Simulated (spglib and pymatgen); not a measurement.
Space group P6/mmm (No. 191); a = b = 5.0591 Å, c = 7.8458 Å, α = β = 90.00°, γ = 120.00°

```csv
atom,site,symmetry,x,y,z
Lu,1a,6/mmm,0.0000,0.0000,0.0000
Co,6i,2mm,0.5000,0.5000,0.2497
Ge,2c,-6m2,0.3333,0.6667,0.0000
Ge,2d,-6m2,0.3333,0.6667,0.5000
Ge,2e,6mm,0.0000,0.0000,0.3436
```

**Question.** List the strongest reflections for Cu Kα radiation (λ = 1.54184 Å).

**Answer.** Simulated powder pattern, Cu Kα, λ = 1.54184 Å (kinematic, ideal powder, no thermal factors, no anomalous dispersion; the 30 strongest lines at most, above 1 %, up to 2θ = 90°):

```tsv
2θ (°)	I/Imax (%)	hkl
11.28	11	(0001)
23.25	13	(1 0 -1 1)
30.59	7.0	(1 0 -1 2)
34.29	11	(0003)
35.49	71	(1 1 -2 0)
37.35	4.3	(1 1 -2 1)
40.16	42	(1 0 -1 3)
41.21	55	(2 0 -2 0)
42.52	100	(1 1 -2 2)
42.86	3.0	(2 0 -2 1)
46.29	24	(0004)
47.54	38	(2 0 -2 2)
50.17	22	(1 1 -2 3)
51.01	7.7	(1 0 -1 4)
54.65	17	(2 0 -2 3)
56.82	2.7	(2 1 -3 1)
59.65	8.1	(1 1 -2 4)
63.68	7.9	(2 0 -2 4)
63.72	13	(3 0 -3 0)
66.87	19	(2 1 -3 3)
68.56	23	(3 0 -3 2)
74.40	6.9	(3 0 -3 3)
75.07	4.3	(2 1 -3 4)
75.11	29	(2 2 -4 0)
75.94	4.9	(1 0 -1 6)
82.31	3.3	(3 0 -3 4)
83.16	25	(1 1 -2 6)
85.23	4.8	(2 2 -4 3)
88.78	9.0	(3 1 -4 3)
89.47	5.5	(4 0 -4 0)
```

The structure is the DFT-relaxed one (GGA, GGA+U or r2SCAN) of Materials Project entry mp-1104467. Analysis: spglib and pymatgen, 0.01 Å.
